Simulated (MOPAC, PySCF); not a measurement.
AlF, SMILES `[F][Al]` (lower singlet), neutral singlet in the gas phase. This singlet lies 3.28 eV below the relaxed triplet at the level composite: frozen-core CCSD(T) with HF/cc-pV5Z and the correlation energy extrapolated as X^-3 from cc-pVQZ and cc-pV5Z, plus CCSDT(Q) minus CCSD(T) in cc-pVTZ // B3LYP-D3(BJ)/def2-TZVP (unnamed code).

Z-matrix (Å, degrees):
```
F
Al 1 1.6716
```
Charge 0, spin multiplicity 1.

All levels are single points at this geometry (B3LYP-D3(BJ)/def2-TZVP); Pople sets use spherical d functions. Orbital energies aren't observables, and empty levels follow the basis.

PM6 in MOPAC gives dipole (D) = 2.10.

Q: Estimate the dipole (D) from each of these levels: B3LYP-D3(BJ)/def2-TZVP in PySCF; PBE-D3(BJ)/def2-TZVP in PySCF; B3LYP/3-21G in PySCF; B3LYP/6-311+G** in PySCF; B3LYP/LANL2DZ in PySCF; BP86/6-31G* in PySCF; M06-2X/6-31G* in PySCF; PBE/6-31G* in PySCF; HF/3-21G in PySCF; HF/STO-3G in PySCF; AM1 in MOPAC; PM3 in MOPAC.

A: 
| level | dipole (D) |
|---|---|
| B3LYP-D3(BJ)/def2-TZVP in PySCF | 1.51 |
| PBE-D3(BJ)/def2-TZVP in PySCF | 1.37 |
| B3LYP/3-21G in PySCF | 0.66 |
| B3LYP/6-311+G** in PySCF | 1.73 |
| B3LYP/LANL2DZ in PySCF | 1.75 |
| BP86/6-31G* in PySCF | 0.86 |
| M06-2X/6-31G* in PySCF | 1.21 |
| PBE/6-31G* in PySCF | 0.88 |
| HF/3-21G in PySCF | 1.05 |
| HF/STO-3G in PySCF | 1.40 |
| AM1 in MOPAC | 0.31 |
| PM3 in MOPAC | 3.34 |
